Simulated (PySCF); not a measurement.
Gas-phase reaction: Si3O3 + 6 ClO ⇌ 3 SiOCl2 + 2 O3

Energies from PySCF, thermal terms from the rigid-rotor harmonic-oscillator model, ideal gas at 1 bar. † marks an energy on the PBE0/def2-TZVP geometry and frequencies; other levels use their own. 6-31G* has spherical d functions here. Open shells (unrestricted): ClO (multiplicity 2, electronic degeneracy 4); the rest are closed-shell singlets. Spin-orbit splitting is ignored; it lowers the true energy and changes the entropy of ClO. B3LYP is the form with VWN-RPA correlation. Si3O3, SiOCl2: computed as isolated molecules; such fragments, hydroxides, amides, oligomers or adducts are transient or little studied in the gas. The harmonic model lacks anharmonicity and excited electronic states, which grow with temperature; levels with a mode under 35 cm⁻¹ are left out. Strong static correlation: O3. Soft modes under 120 cm⁻¹ make the harmonic entropy rough for Si3O3.

ΔH° and ΔS° at 298 K: B3LYP/6-31G* -836 kJ, -310 J/K; BLYP/def2-TZVP† -832 kJ, -311 J/K; PBE/def2-SVP -1065 kJ, -309 J/K; PBE/def2-TZVP† -937 kJ, -311 J/K.

### Question
With the heat capacities included, give log10 K (1 bar) at 500, 800, 1600, 2000, 2500 K from B3LYP/6-31G*, BLYP/def2-TZVP†, PBE/def2-SVP, PBE/def2-TZVP†.

### Answer
```json
[
 {"T (K)": "500", "B3LYP/6-31G*": "71.1", "BLYP/def2-TZVP†": "70.6", "PBE/def2-SVP": "95.1", "PBE/def2-TZVP†": "81.6"},
 {"T (K)": "800", "B3LYP/6-31G*": "38.2", "BLYP/def2-TZVP†": "37.9", "PBE/def2-SVP": "53.2", "PBE/def2-TZVP†": "44.8"},
 {"T (K)": "1600", "B3LYP/6-31G*": "10.8", "BLYP/def2-TZVP†": "10.6", "PBE/def2-SVP": "18.4", "PBE/def2-TZVP†": "14.1"},
 {"T (K)": "2000", "B3LYP/6-31G*": "5.3", "BLYP/def2-TZVP†": "5.2", "PBE/def2-SVP": "11.4", "PBE/def2-TZVP†": "7.9"},
 {"T (K)": "2500", "B3LYP/6-31G*": "1.0", "BLYP/def2-TZVP†": "0.9", "PBE/def2-SVP": "5.9", "PBE/def2-TZVP†": "3.1"}
]
```
